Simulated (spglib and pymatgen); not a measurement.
Space group Pbam (No. 55); a = 10.082 Å, b = 19.296 Å, c = 3.682 Å, α = β = γ = 90.00°

```json
[
 {"atom": "K", "site": "4g", "symmetry": "..m", "x": "0.3070", "y": "0.3041", "z": "0.0000"},
 {"atom": "Si", "site": "4h", "symmetry": "..m", "x": "0.4070", "y": "0.0358", "z": "0.5000"},
 {"atom": "Si", "site": "4g", "symmetry": "..m", "x": "0.1118", "y": "0.0148", "z": "0.0000"},
 {"atom": "Si", "site": "4g", "symmetry": "..m", "x": "0.1735", "y": "0.1317", "z": "0.0000"},
 {"atom": "As", "site": "4h", "symmetry": "..m", "x": "0.1018", "y": "0.1964", "z": "0.5000"},
 {"atom": "As", "site": "4h", "symmetry": "..m", "x": "0.2818", "y": "0.4593", "z": "0.5000"},
 {"atom": "As", "site": "4g", "symmetry": "..m", "x": "0.4121", "y": "0.1137", "z": "0.0000"}
]
```

The cell is strained by +3 % along [100]; perpendicular directions and fractional coordinates are kept.

Question: What space group results, and how do the sites split?

Answer: Orthorhombic, point group mmm (order 8, from 8), Pearson symbol oP28. Sites in one of the equivalent settings:

Space group Pbam (No. 55); a = 10.3849 Å, b = 19.2957 Å, c = 3.6822 Å, α = β = γ = 90.00°

```tsv
atom	site	symmetry	x	y	z
K	4g	..m	0.3070	0.3041	0.0000
Si	4h	..m	0.4070	0.0358	0.5000
Si	4g	..m	0.1118	0.0148	0.0000
Si	4g	..m	0.1735	0.1317	0.0000
As	4h	..m	0.1018	0.1964	0.5000
As	4h	..m	0.2818	0.4593	0.5000
As	4g	..m	0.4121	0.1137	0.0000
```

The structure is the DFT-relaxed one (GGA, GGA+U or r2SCAN) of Materials Project entry mp-1211981. Analysis: spglib and pymatgen, 0.01 Å.
